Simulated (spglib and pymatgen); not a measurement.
**BaGaSi: one structure**

An unreduced description of a crystal follows.

```xyz
3
Lattice="6.3567 -3.6700 0.0000 6.3567 -3.6700 -5.1821 -2.1189 3.6700 -5.1821" Properties=species:S:1:pos:R:3 pbc="T T T"
Ba     1.2030    -0.2585    -0.9536
Ga     3.3219    -1.4819    -3.5447
Si     5.4408    -2.7052    -3.5447
```

Problem. Find the space group, the conventional cell and the occupied Wyckoff positions.

Solution. Hexagonal, point group -6m2, Pearson symbol hP3; the primitive cell holds 3 atoms. Sites, in one of the equivalent choices of origin:

Space group P-6m2 (No. 187); a = b = 4.2378 Å, c = 5.1821 Å, α = β = 90.00°, γ = 120.00°

```csv
atom,site,symmetry,x,y,z
Ba,1a,-6m2,0.0000,0.0000,0.0000
Ga,1d,-6m2,0.3333,0.6667,0.5000
Si,1f,-6m2,0.6667,0.3333,0.5000
```

Coordinates from mp-1227940 of the Materials Project (computed, not measured). Worked out with spglib and pymatgen to 0.01 Å.
